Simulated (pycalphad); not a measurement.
An equivalent pycalphad script:

```python
from pycalphad import Database, equilibrium, calculate, variables as v
import numpy as np
db = Database('COST507.tdb')
comps = ['AL', 'CU', 'VA']
phases = ['ALCU_DELTA', 'ALCU_EPSILON', 'ALCU_ETA', 'ALCU_PRIME', 'ALCU_THETA', 'ALCU_ZETA', 'BCC_A2', 'FCC_A1', 'GAMMA_D83', 'GAMMA_H', 'LIQUID']
eq = equilibrium(db, comps, phases, {v.X('CU'): 0.745, v.T: np.arange(2050, 499, -50), v.P: 101325, v.N: 1}, output=['HM', 'SM'])
```

Computed with pycalphad from the COST 507 light-alloy database (1999), at 1 atm. These are 1990s assessments: newer ones move some temperatures and phases. Phase fractions are per mole of atoms. Diffusion is slow at the low end, where real alloys seldom reach equilibrium.

Results at three of the temperatures:

```
T = 1600.00 K, P = 101325 Pa, N = 1 mol of atoms
G = -111807 J/mol, H = 34469 J/mol, S = 91.42 J/(mol K)  (SER reference)
chemical potentials (J/mol): Al -139016, Cu -102494
phase             fraction      x(Al)      x(Cu)
LIQUID              1.0000     0.2550     0.7450
```

```
T = 850.00 K, P = 101325 Pa, N = 1 mol of atoms
G = -53448 J/mol, H = 495 J/mol, S = 63.46 J/(mol K)  (SER reference)
chemical potentials (J/mol): Al -80748, Cu -44104
phase             fraction      x(Al)      x(Cu)
BCC_A2              0.6896     0.2307     0.7693
GAMMA_D83           0.3104     0.3089     0.6911
```

```
T = 750.00 K, P = 101325 Pa, N = 1 mol of atoms
G = -47387 J/mol, H = -3539 J/mol, S = 58.46 J/(mol K)  (SER reference)
chemical potentials (J/mol): Al -76594, Cu -37390
phase             fraction      x(Al)      x(Cu)
GAMMA_D83           0.5268     0.3083     0.6917
FCC_A1              0.4732     0.1957     0.8043
```

Changes of the phase set, refined by bisection:

| T (°C) | phases above | phases below |
|---|---|---|
| 1044.2 | liquid | bcc + liquid |
| 1043.3 | bcc + liquid | bcc |
| 718.4 | bcc | bcc + GAMMA_D83 |
| 568 ± 4 | bcc + GAMMA_D83 | fcc + GAMMA_D83 |

Database names, with the compositions (at.%) that they take in these runs: GAMMA_D83: Cu 69 Al 31. FCC_A1 is fcc; BCC_A2 is bcc.
